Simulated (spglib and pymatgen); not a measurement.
**LuVO4 in I4₁/amd**

Space group I4₁/amd, origin choice 1 (No. 141); a = b = 6.974 Å, c = 6.209 Å, α = β = γ = 90.00°

| atom | site | symmetry | x | y | z |
|---|---|---|---|---|---|
| Lu | 4a | -4m2 | 0.0000 | 0.0000 | 0.0000 |
| V | 4b | -4m2 | 0.0000 | 0.0000 | 0.5000 |
| O | 16h | .m. | 0.3118 | 0.0000 | 0.0726 |

All V atoms are moved by 0.15 Å along [001], the rest is kept.

What space group results, and how do the sites split?

Tetragonal, point group 4mm (order 8, from 16), Pearson symbol tI24. Geometry alone; nothing is said of energy. Sites in one of the equivalent settings:

Space group I4₁md (No. 109); a = b = 6.974 Å, c = 6.209 Å, α = β = γ = 90.00°

```csv
atom,site,symmetry,x,y,z
Lu,4a,2mm.,0.0000,0.0000,0.0000
V,4a,2mm.,0.0000,0.0000,0.5242
O,8b,.m.,0.3118,0.0000,0.0726
O,8b,.m.,0.1882,0.0000,0.6774
```

Structure: Materials Project mp-18993, relaxed with DFT. Worked out with spglib and pymatgen to 0.01 Å.
